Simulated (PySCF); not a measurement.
Gas-phase reaction: 3 Ge(OH)₄ → Ge₃H₈ + 2 H₂ + 6 O₂

Method: PySCF energies plus ideal-gas RRHO corrections (1 bar). † marks an energy on the PBE0/def2-TZVP geometry and frequencies; other levels use their own. 6-31G* has spherical d functions here. Open shells (unrestricted): O₂ (multiplicity 3); the rest are closed-shell singlets. B3LYP is the form with VWN-RPA correlation. Ge: all electrons, no relativistic terms. Ge(OH)₄: computed as isolated molecules; such fragments, hydroxides, amides, oligomers or adducts are transient or little studied in the gas.

PBE0/def2-SVP† gives ΔH°(298 K) = 2796 kJ.

Problem. What do B3LYP/def2-TZVP†, HF/6-31G*, ωB97M-V/def2-TZVP† give?

Solution. B3LYP/def2-TZVP†: 2897 kJ; HF/6-31G*: 2432 kJ; ωB97M-V/def2-TZVP†: 3095 kJ. For scale, ΔH°(298 K) is 2796 kJ at this level, 3095 kJ at ωB97M-V/def2-TZVP†, and runs from 2432 to 3366 kJ over the 18 levels computed.
